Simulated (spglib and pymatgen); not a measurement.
The cell below is in an arbitrary setting: basis, origin, orientation and order of atoms are not standard.

```
CELL_PARAMETERS angstrom
     -2.66545    -1.53890    -7.33835
     -2.66545    -1.53890    14.67671
      2.66545     4.61670     0.00000
ATOMIC_POSITIONS crystal
  B  0.97686 0.22603 0.21015
  B  0.64231 0.55875 0.20833
  B  0.31141 0.89330 0.21015
  B  0.97686 0.22603 0.87560
  B  0.64231 0.55875 0.87560
  B  0.31141 0.89330 0.87743
  Fe 0.59034 0.61255 0.54288
  Fe 0.47686 0.72603 0.54288
  Fe 0.36338 0.83951 0.54288
  Tb 0.88904 0.31384 0.54288
  Tb 0.06467 0.13821 0.54288
  Tb 0.73242 0.47047 0.54288
  Tb 0.22130 0.98159 0.54288
```

### Question
What is the symmetry of this crystal? Give space group, standard cell and sites.

### Answer
Trigonal, point group -3m, Pearson symbol hR13; the primitive cell holds 13 atoms. Sites, in one of the equivalent choices of origin:

Space group R-3m, hexagonal axes (No. 166); a = 5.3309 Å, b = 5.3309 Å, c = 22.0151 Å, α = 90.00°, β = 90.00°, γ = 120.00°

```json
[
 {"atom": "Tb", "site": "6c", "symmetry": "3m", "x": "0.0000", "y": "0.0000", "z": "0.2556"},
 {"atom": "Tb", "site": "6c", "symmetry": "3m", "x": "0.0000", "y": "0.0000", "z": "0.4122"},
 {"atom": "Fe", "site": "3a", "symmetry": "-3m", "x": "0.0000", "y": "0.0000", "z": "0.0000"},
 {"atom": "Fe", "site": "6c", "symmetry": "3m", "x": "0.0000", "y": "0.0000", "z": "0.1135"},
 {"atom": "B", "site": "18g", "symmetry": ".2", "x": "0.3327", "y": "0.3327", "z": "0.5000"}
]
```

Structure: Materials Project mp-1104685, relaxed with DFT. Worked out with spglib and pymatgen to 0.01 Å.
